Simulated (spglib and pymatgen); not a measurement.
Here is the system:

```
Nd2Fe12P7
1.0
    9.17833     0.00000     0.00000
   -4.58917     7.94867     0.00000
    0.00000     0.00000     3.68747
Nd Fe P
2 12 7
Direct
  0.00000   0.00000   0.00000
  0.66667   0.33333   0.50000
  0.38560   0.28450   0.00000
  0.89890   0.61440   0.00000
  0.71550   0.10110   0.00000
  0.61250   0.78600   0.00000
  0.17350   0.38750   0.00000
  0.21400   0.82650   0.00000
  0.75240   0.71680   0.50000
  0.96440   0.24760   0.50000
  0.28320   0.03560   0.50000
  0.42360   0.54100   0.50000
  0.11740   0.57640   0.50000
  0.45900   0.88260   0.50000
  0.61980   0.54500   0.00000
  0.92520   0.38020   0.00000
  0.45500   0.07480   0.00000
  0.73840   0.97320   0.50000
  0.23480   0.26160   0.50000
  0.02680   0.76520   0.50000
  0.33333   0.66667   0.00000
```

### Question
Determine the space group and list the independent atoms.

### Answer
Hexagonal, point group -6, Pearson symbol hP21; the primitive cell holds 21 atoms. Sites, in one of the equivalent choices of origin:

Space group P-6 (No. 174); a = 9.178 Å, b = 9.178 Å, c = 3.687 Å, α = 90.00°, β = 90.00°, γ = 120.00°

```json
[
 {"atom": "Nd", "site": "1a", "symmetry": "-6..", "x": "0.0000", "y": "0.0000", "z": "0.0000"},
 {"atom": "Nd", "site": "1f", "symmetry": "-6..", "x": "0.6667", "y": "0.3333", "z": "0.5000"},
 {"atom": "Fe", "site": "3j", "symmetry": "m..", "x": "0.3856", "y": "0.2845", "z": "0.0000"},
 {"atom": "Fe", "site": "3j", "symmetry": "m..", "x": "0.1735", "y": "0.3875", "z": "0.0000"},
 {"atom": "Fe", "site": "3k", "symmetry": "m..", "x": "0.2832", "y": "0.0356", "z": "0.5000"},
 {"atom": "Fe", "site": "3k", "symmetry": "m..", "x": "0.1174", "y": "0.5764", "z": "0.5000"},
 {"atom": "P", "site": "3j", "symmetry": "m..", "x": "0.4550", "y": "0.0748", "z": "0.0000"},
 {"atom": "P", "site": "3k", "symmetry": "m..", "x": "0.2348", "y": "0.2616", "z": "0.5000"},
 {"atom": "P", "site": "1c", "symmetry": "-6..", "x": "0.3333", "y": "0.6667", "z": "0.0000"}
]
```

Coordinates from mp-510028 of the Materials Project (computed, not measured). By spglib and pymatgen, symprec 0.01 Å.
